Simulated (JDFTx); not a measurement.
An input for a modified build of JDFTx (SrCd(111), linear PCM (GLSSA13), water, 1 M NaCl; bohr, hartree) and the course of its log:

```
lattice \
  10.7851255920 5.3925627960 0.0000000000 \
  0.0000000000 9.3401927524 0.0000000000 \
  0.0000000000 0.0000000000 52.1564410397
coords-type Lattice
ion Cd 0.3333333333 0.3333333333 -0.1688385560 0
ion Cd 0.6666666667 0.6666666667 -0.0844192780 0
ion Cd 0.0000000000 0.0000000000 0.0000000000 0
ion Cd 0.3333333333 0.3333333333 0.0844192780 0
ion Cd 0.6666666667 0.6666666667 0.1688385560 0
ion Sr 0.6666666667 0.6666666667 -0.2133164198 0
ion Sr 0.0000000000 0.0000000000 -0.1266289170 0
ion Sr 0.3333333333 0.3333333333 -0.0422096390 0
ion Sr 0.6666666667 0.6666666667 0.0422096390 0
ion Sr 0.0000000000 0.0000000000 0.1266289170 0
ion Sr 0.3333333333 0.3333333333 0.2133164198 0
ion-species pseudo/cd_pbe_v1.upf
ion-species pseudo/sr_pbe_v1.upf
elec-cutoff 20 100
elec-ex-corr gga-PBE
coulomb-interaction Slab 001
coulomb-truncation-embed 0 0 0
kpoint-folding 4 4 1
elec-smearing Fermi 0.01
elec-n-bands 78
electronic-scf nIterations 100 energyDiffThreshold 1e-08
fluid LinearPCM
pcm-variant GLSSA13
fluid-solvent H2O
fluid-cation Na+ 1
fluid-anion Cl- 1
fluid-minimize nIterations 400 knormThreshold 1e-12
wavefunction read vac.wfns
elec-initial-eigenvals vac.eigenvals
dump-name f0.$VAR
dump End State Ecomponents EigStats BandEigs Forces ElecDensity IonicPositions Fillings Kpoints Dtot FluidDebug BoundCharge FluidDensity
```

```
[one cycle in 5 is shown, and the last three; fluid-solver lines are left out]
	FillingsUpdate:  mu: -0.078527954  nElectrons: 120.000000
SCF: Cycle:  0   F: -421.455258306092901   dF: -7.578e-03   |Residual|: 1.895e-02   |deigs|: 2.558e-03
	FillingsUpdate:  mu: -0.038340892  nElectrons: 120.000000
SCF: Cycle:  5   F: -421.459736161621720   dF: +1.140e-02   |Residual|: 1.068e-02   |deigs|: 1.349e-02
	FillingsUpdate:  mu: -0.039706855  nElectrons: 120.000000
SCF: Cycle: 10   F: -421.465236844922742   dF: -6.451e-03   |Residual|: 1.277e-02   |deigs|: 2.733e-03
	FillingsUpdate:  mu: -0.043718688  nElectrons: 120.000000
SCF: Cycle: 15   F: -421.469653629898801   dF: +9.111e-04   |Residual|: 7.087e-03   |deigs|: 8.096e-04
	FillingsUpdate:  mu: -0.045411763  nElectrons: 120.000000
SCF: Cycle: 20   F: -421.472239319532378   dF: -9.868e-04   |Residual|: 6.421e-03   |deigs|: 1.771e-03
	FillingsUpdate:  mu: -0.049720835  nElectrons: 120.000000
SCF: Cycle: 25   F: -421.475327652923113   dF: -2.233e-03   |Residual|: 5.099e-03   |deigs|: 6.358e-03
	FillingsUpdate:  mu: -0.049241673  nElectrons: 120.000000
SCF: Cycle: 30   F: -421.475609801706980   dF: -2.439e-04   |Residual|: 4.332e-03   |deigs|: 9.865e-04
	FillingsUpdate:  mu: -0.036774479  nElectrons: 120.000000
SCF: Cycle: 35   F: -421.459789454943405   dF: +2.057e-03   |Residual|: 1.033e-02   |deigs|: 4.991e-04
	FillingsUpdate:  mu: -0.061456564  nElectrons: 120.000000
SCF: Cycle: 40   F: -421.460048772092193   dF: +5.633e-03   |Residual|: 1.112e-02   |deigs|: 3.334e-03
	FillingsUpdate:  mu: -0.043254630  nElectrons: 120.000000
SCF: Cycle: 45   F: -421.463111938417285   dF: +6.690e-03   |Residual|: 9.909e-03   |deigs|: 2.915e-03
	FillingsUpdate:  mu: -0.060470369  nElectrons: 120.000000
SCF: Cycle: 50   F: -421.477201981948042   dF: +1.400e-03   |Residual|: 6.238e-03   |deigs|: 5.145e-04
	FillingsUpdate:  mu: -0.049231643  nElectrons: 120.000000
SCF: Cycle: 55   F: -421.472310160713334   dF: +3.491e-03   |Residual|: 6.393e-03   |deigs|: 7.770e-03
	FillingsUpdate:  mu: -0.062275609  nElectrons: 120.000000
SCF: Cycle: 60   F: -421.474656511908108   dF: +3.442e-03   |Residual|: 7.046e-03   |deigs|: 7.249e-04
	FillingsUpdate:  mu: -0.063971027  nElectrons: 120.000000
SCF: Cycle: 65   F: -421.470585858045297   dF: -9.530e-04   |Residual|: 8.229e-03   |deigs|: 6.529e-04
	FillingsUpdate:  mu: -0.070193866  nElectrons: 120.000000
SCF: Cycle: 70   F: -421.481254387066087   dF: -1.856e-04   |Residual|: 6.775e-03   |deigs|: 2.363e-03
	FillingsUpdate:  mu: -0.065345490  nElectrons: 120.000000
SCF: Cycle: 75   F: -421.478461887087519   dF: +2.564e-03   |Residual|: 6.920e-03   |deigs|: 3.232e-03
	FillingsUpdate:  mu: -0.071253036  nElectrons: 120.000000
SCF: Cycle: 80   F: -421.484512922769738   dF: -3.813e-04   |Residual|: 4.376e-03   |deigs|: 7.535e-04
	FillingsUpdate:  mu: -0.068314564  nElectrons: 120.000000
SCF: Cycle: 85   F: -421.482991976007895   dF: +4.579e-04   |Residual|: 2.361e-03   |deigs|: 8.105e-04
	FillingsUpdate:  mu: -0.068244139  nElectrons: 120.000000
SCF: Cycle: 90   F: -421.482996700429794   dF: -2.201e-04   |Residual|: 2.566e-03   |deigs|: 2.686e-04
	FillingsUpdate:  mu: -0.067342919  nElectrons: 120.000000
SCF: Cycle: 95   F: -421.482204433592415   dF: +1.181e-03   |Residual|: 3.261e-03   |deigs|: 1.700e-03
	FillingsUpdate:  mu: -0.068309921  nElectrons: 120.000000
SCF: Cycle: 97   F: -421.482898068703605   dF: -1.452e-03   |Residual|: 3.099e-03   |deigs|: 1.755e-03
	FillingsUpdate:  mu: -0.069668866  nElectrons: 120.000000
SCF: Cycle: 98   F: -421.481768061404011   dF: +1.130e-03   |Residual|: 5.987e-03   |deigs|: 1.348e-03
	FillingsUpdate:  mu: -0.068163072  nElectrons: 120.000000
SCF: Cycle: 99   F: -421.482948518629428   dF: -1.180e-03   |Residual|: 2.480e-03   |deigs|: 1.599e-03
SCF: None of the convergence criteria satisfied after 100 iterations.
IonicMinimize: Iter:   0  F: -421.482948518629428  |grad|_K:  0.000e+00
IonicMinimize: Converged (|grad|_K<1.000000e-04).
```

This run gave no converged result. The electronic loop ended without meeting its threshold, so the last energy, levels and forces aren't results.
